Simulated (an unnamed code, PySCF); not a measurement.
This PySCF input computes a CCSD(T)/cc-pVDZ energy:

```python
from pyscf import gto, scf, mp, cc as ccmod

mol = gto.M(
    atom='''
    B    -0.00000000   -0.00000000   -0.81583074
    N     0.00000000    0.00000000    0.38359459
    H     0.00000000    0.00000000    1.39399155
    ''',
    basis='cc-pvdz',
    charge=1,
    spin=0,
    verbose=4,
)

mf = scf.RHF(mol)
mf.conv_tol = 1e-10
mf.max_cycle = 100
mf.kernel()
mp2 = mp.MP2(mf, frozen=2).run()
cc = ccmod.CCSD(mf, frozen=2)
cc.max_cycle = 100
cc.kernel()
et = cc.ccsd_t()
print(f'E(CCSD(T)) = {cc.e_tot + et:.9f}')
```

**Question.** Write an input for the same energy in the unnamed code and say what it gives.

**Answer.** 
Input for the unnamed code:
```yaml
crystal:
  periodic: [false, false, false]
  atoms:
    - {symbol: B, position_ang: [-0.00000000, -0.00000000, -0.81583074]}
    - {symbol: N, position_ang: [0.00000000, 0.00000000, 0.38359459]}
    - {symbol: H, position_ang: [0.00000000, 0.00000000, 1.39399155]}
basis:
  gaussian:
    orbitals: cc-pVDZ
total_charge: 1
magnetization: {spin_polarized: false}
correlation: {method: ccsd_t, electrons: outside_noble_gas}
```
It gives -79.46893 Eh, and PySCF -79.46893 Eh, a difference of 0.00 mEh.
